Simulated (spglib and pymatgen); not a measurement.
```cif
data_B8Bi4Ca4Ga4O28
_chemical_formula_sum 'Ca4 Ga4 B8 Bi4 O28'
_space_group_name_H-M_alt 'Cmm2'
_space_group_IT_number 35
_space_group_name_Hall 'C 2 -2'
_cell_length_a 10.58455
_cell_length_b 10.58989
_cell_length_c 4.83304
_cell_angle_alpha 90.000
_cell_angle_beta 90.000
_cell_angle_gamma 90.000
loop_
_space_group_symop_operation_xyz
  'x, y, z'
  '-x, -y, z'
  '-x, y, z'
  'x, -y, z'
  'x+1/2, y+1/2, z'
  '-x+1/2, -y+1/2, z'
  '-x+1/2, y+1/2, z'
  'x+1/2, -y+1/2, z'
loop_
_atom_site_label
_atom_site_type_symbol
_atom_site_symmetry_multiplicity
_atom_site_Wyckoff_symbol
_atom_site_fract_x
_atom_site_fract_y
_atom_site_fract_z
_atom_site_occupancy
Ca1 Ca 4 e 0.00000 0.33740 0.50600 1
Ga1 Ga 4 c 0.25000 0.25000 0.00300 1
B1 B 4 e 0.00000 0.13470 0.94730 1
B2 B 4 d 0.36950 0.00000 0.05770 1
Bi1 Bi 4 d 0.16720 0.00000 0.49900 1
O1 O 2 a 0.00000 0.00000 0.84860 1
O2 O 2 b 0.00000 0.50000 0.16110 1
O3 O 4 e 0.00000 0.14800 0.23920 1
O4 O 4 d 0.35670 0.00000 0.76240 1
O5 O 8 f 0.30780 0.11410 0.20920 1
O6 O 8 f 0.11400 0.19190 0.79830 1
```

Problem. Which lines does a powder of this crystal give with Ag Kα radiation (λ = 0.560885 Å)?

Solution. Simulated powder pattern, Ag Kα, λ = 0.560885 Å (kinematic, ideal powder, no thermal factors, no anomalous dispersion; the 30 strongest lines at most, above 1 %, up to 2θ = 30°):

```
2θ (°)  d (Å)  I/Imax (%)          hkl
------  -----  ----------  -----------
4.29    7.486          33        (110)
6.07    5.294          38  (020)+(200)
6.65    4.833          16        (001)
7.92    4.060          18        (111)
9.01    3.570          66  (021)+(201)
9.61    3.348          34  (310)+(130)
10.88   2.959          56        (221)
11.70   2.752         100  (311)+(131)
12.16   2.647          16        (040)
12.91   2.495          12        (330)
13.33   2.417          12        (002)
13.61   2.367          27  (240)+(420)
13.88   2.321          13  (401)+(041)
14.53   2.217          22        (331)
14.66   2.198          10  (202)+(022)
16.46   1.959          45  (312)+(132)
17.77   1.816          18  (350)+(530)
18.08   1.785          14  (042)+(402)
18.49   1.745          12        (441)
18.59   1.736         9.7        (332)
18.99   1.700          22  (351)+(531)
19.09   1.691          28  (242)+(422)
19.29   1.674          13        (620)
19.48   1.658          14        (061)
19.49   1.657          14        (601)
22.28   1.452          25  (313)+(352)
23.03   1.405          13  (641)+(461)
23.52   1.376          14  (622)+(403)
24.23   1.336         9.9        (371)
26.91   1.205          21  (372)+(353)
```

Coordinates from mp-1227107 of the Materials Project (computed, not measured). By spglib and pymatgen, symprec 0.01 Å.
